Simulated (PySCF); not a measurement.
Gas-phase reaction: Zn + 2 N + 2 HCl = ZnCl2 + N2H2

Method: PySCF energies plus ideal-gas RRHO corrections (1 bar). † marks an energy on the PBE0/def2-TZVP geometry and frequencies; other levels use their own. CCSD(T) freezes the core. 6-31G* has spherical d functions here. Open shells (unrestricted): N (multiplicity 4); the rest are closed-shell singlets. B3LYP is the form with VWN-RPA correlation. Zn: all electrons, no relativistic terms. CCSD(T) isn't extrapolated to the basis-set limit; its ΔH°(298 K) is -844.6 kJ in def2-SVP and -890.7 kJ in def2-TZVPP. The harmonic model lacks anharmonicity and excited electronic states, which grow with temperature; levels with a mode under 35 cm⁻¹ are left out. Soft modes under 120 cm⁻¹ make the harmonic entropy rough for ZnCl2.

ΔH° and ΔS° at 298 K: B3LYP/6-31G* -1014 kJ, -343 J/K; B3LYP/def2-TZVP† -945 kJ, -346 J/K; CCSD(T)/def2-TZVPP† -891 kJ, -346 J/K.

### Question
With the heat capacities included, give log10 K (1 bar) at 500, 800, 1400, 1800, 2000 K from B3LYP/6-31G*, B3LYP/def2-TZVP†, CCSD(T)/def2-TZVPP†.

### Answer
```csv
T (K),B3LYP/6-31G*,B3LYP/def2-TZVP†,CCSD(T)/def2-TZVPP†
500,87.8,80.4,74.8
800,47.9,43.2,39.6
1400,19.2,16.5,14.5
1800,10.8,8.6,7.0
2000,7.8,5.8,4.4
```
